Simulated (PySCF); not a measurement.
Precursor series Zr N(CH3)2-Br. Isolated molecules, 0 K electronic values unless said otherwise. One relaxed conformer stands for each flexible species; it need not be the lowest.

Computed with TPSSh-D3(BJ)/def2-TZVP // PBE-D3(BJ)/def2-SVP run with PySCF. 

```csv
species,LUMO (eV),coordination number,charge on the central atom (Mulliken) (e),HOMO–LUMO gap (eV)
1 of 4 N(CH3)2 replaced by Br ([Zr(N(CH3)2)3(Br)]),[?],[?],1.19,5.05
2 of 4 N(CH3)2 replaced by Br,-1.84,6,1.22,4.35
3 of 4 N(CH3)2 replaced by Br ([Zr(N(CH3)2)(Br)3]),-2.69,5,1.26,4.05
4 of 4 N(CH3)2 replaced by Br,[?],[?],1.28,4.95
```

Complete the blanks.


- 1 of 4 N(CH3)2 replaced by Br ([Zr(N(CH3)2)3(Br)]), LUMO (eV): -0.77
- 1 of 4 N(CH3)2 replaced by Br ([Zr(N(CH3)2)3(Br)]), coordination number: 7
- 4 of 4 N(CH3)2 replaced by Br, LUMO (eV): -3.32
- 4 of 4 N(CH3)2 replaced by Br, coordination number: 4
